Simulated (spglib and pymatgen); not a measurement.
Total pair distribution g(r) of the ideal crystal, all pairs weighted alike, broadened by a Gaussian of σ = 0.08 Å:

```tsv
r (Å)	g(r)
2.2	0.00
2.3	0.12
2.4	1.70
2.5	5.25
2.6	3.79
2.7	0.66
2.8	0.34
2.9	1.64
3.0	1.82
3.1	0.66
3.2	1.57
3.3	2.14
3.4	0.62
3.5	0.04
3.6	0.00
3.7	0.00
3.8	0.00
3.9	0.08
4.0	0.50
4.1	0.69
4.2	0.28
4.3	1.10
4.4	3.05
4.5	1.84
4.6	0.28
4.7	0.49
4.8	1.67
4.9	1.96
5.0	2.16
5.1	2.38
5.2	1.08
5.3	0.14
5.4	0.00
5.5	0.05
5.6	0.57
5.7	1.50
5.8	1.00
5.9	0.80
6.0	0.97
```

Task: Pick the candidate that matches the pair distribution.
A) LaCu, Pnma (No. 62), a = 7.5756 Å, b = 4.6218 Å, c = 5.6216 Å, α = β = γ = 90.00°
B) LaCu5, P6/mmm (No. 191), a = b = 5.1285 Å, c = 4.0736 Å, α = β = 90.00°, γ = 120.00°
C) LaCu2, P6/mmm (No. 191), a = b = 4.3003 Å, c = 3.8510 Å, α = β = 90.00°, γ = 120.00°
D) LaI3, Cmcm (No. 63), a = 4.4552 Å, b = 14.6294 Å, c = 10.1612 Å, α = β = γ = 90.00°

Result: B, LaCu5, P6/mmm (No. 191), a = b = 5.1285 Å, c = 4.0736 Å, α = β = 90.00°, γ = 120.00°

Other candidates: LaI3, DFT-relaxed, Materials Project mp-27979; LaCu, DFT-relaxed, Materials Project mp-1078920; LaCu2, DFT-relaxed, Materials Project mp-2051.

The structure is the DFT-relaxed one (GGA, GGA+U or r2SCAN) of Materials Project entry mp-2613. Analysis: spglib and pymatgen, 0.01 Å.
